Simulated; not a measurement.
## Several settings converged on a (001) slab of Si2Ru (cut from a parent of space group no. 123; 6 atoms in the cell)

```yaml
crystal:
  lattice:
    - [2.88863, 0.00000, 0.00000]
    - [0.00000, 2.88863, 0.00000]
    - [0.00000, 0.00000, 22.25521]
  atoms:
    - { symbol: Si, position: [0.50000, 0.50000, 0.31453] }
    - { symbol: Si, position: [0.50000, 0.50000, 0.44754] }
    - { symbol: Ru, position: [0.00000, 0.00000, 0.38104] }
    - { symbol: Si, position: [0.50000, 0.50000, 0.55247] }
    - { symbol: Si, position: [0.50000, 0.50000, 0.68547] }
    - { symbol: Ru, position: [0.00000, 0.00000, 0.61897] }
```

Base method: LDA (PW92), default PAW files made with PBE (plane waves).

Base settings: basis.ecutwfc = 30.9 Ry; kpoints.mp_grid.grid = 10 10 1; hamiltonian.xc = lda; hamiltonian.pseudopotentials = {kind: paw} (the program's default PAW files); scf.occupations.method = fermi_dirac; scf.occupations.width = 0.0073 Ry.

The count of work is k-points × plane waves × bands × iterations; it is no time. 

**The vacuum**

The mesh stays at the base's, so the ladder's end is converged at best in this setting alone.

Only quantities that move along the ladder and can be compared are tabulated.

```csv
vacuum between outermost atoms (Å),free energy less the last step's (meV/atom),largest difference of a force vector from the last step's (eV/Å),count of work / last
3.0,-209.47,1.154,0.29
4.0,-52.13,0.316,0.32
5.0,-8.45,0.098,0.34
6.0,-0.28,0.021,0.37
7.0,0.29,0.006,0.40
8.0,0.14,0.002,0.43
10.0,0.01,0.000,0.48
12.0,0.00,0.000,0.53
14.0,0.00,0.000,0.58
17.0,0.00,0.000,0.66
20.0,0.00,0.000,0.74
25.0,-0.03,0.000,0.87
30.0,0.00,0.000,1.0
```

Smallest vacuum between outermost atoms (Å) that holds the forces within 0.005 eV/Å of the last step, with all finer ones: 8.0, at 0.43 of the last step's count of work; the step before is off by 0.006 eV/Å.

Smallest vacuum between outermost atoms (Å) that holds the free energy within 2 meV/atom of the last step, with all finer ones: 6.0, at 0.37 of the last step's count of work; the step before is off by 8.4 meV/atom.

**The plane-wave cutoff**

The mesh stays at the base's, so the ladder's end is converged at best in this setting alone.

Only quantities that move along the ladder and can be compared are tabulated.

| basis.ecutwfc | free energy less the last step's (meV/atom) | largest difference of a force vector from the last step's (eV/Å) | count of work / last |
|---|---|---|---|
| 15.4 Ry | 2324.60 | 0.330 | 0.14 |
| 18.4 Ry | 551.51 | 0.054 | 0.17 |
| 21.7 Ry | 96.04 | 0.029 | 0.20 |
| 26.1 Ry | 6.80 | 0.003 | 0.27 |
| 30.9 Ry | 0.86 | 0.001 | 0.35 |
| 37.1 Ry | 0.41 | 0.000 | 0.47 |
| 46.3 Ry | 0.12 | 0.000 | 0.65 |
| 61.7 Ry | 0.00 | 0.000 | 1.0 |

Coarsest basis.ecutwfc that holds the free energy within 0.5 meV/atom of the last step, with all finer ones: 37.1 Ry; the step before is off by 0.86 meV/atom.

Coarsest basis.ecutwfc that holds the forces within 0.005 eV/Å of the last step, with all finer ones: 26.1 Ry, at 0.27 of the last step's count of work; the step before is off by 0.029 eV/Å.

On the base run: the starting cell comes from a database of computed structures (which also holds hypothetical and non-ambient phases and stackings), without a prior relaxation at this level. The slab is cut from that crystal, and its faces are unrelaxed. Its lattice was rescaled by up to half a per cent. Spin polarisation is off. In the base run, forces exceed 1 eV/Å.

Keys are those of the program.
